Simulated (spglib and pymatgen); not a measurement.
```
Ho(CoB)2
1.0
   -1.76334     1.76334     4.63927
    1.76334    -1.76334     4.63927
    1.76334     1.76334    -4.63927
Ho Co B
1 2 2
Direct
  0.00000   0.00000   0.00000
  0.75000   0.25000   0.50000
  0.25000   0.75000   0.50000
  0.34816   0.34816   0.00000
  0.65184   0.65184   0.00000
```

Q: Give the reciprocal lattice vectors (with 2π) and the volume of the Brillouin zone.

A: rows in 1/Å:
```
0.0000  1.7816  0.6772
1.7816  0.0000  0.6772
1.7816  1.7816  0.0000
```

Zone volume 4.299 Å⁻³.

Q: How many irreducible k-points remain of a Γ-centred 14×14×14 mesh, with time reversal?

A: 244 of 2744.

Structure: Materials Project mp-573995, relaxed with DFT. (spglib and pymatgen; tolerance 0.01 Å.)
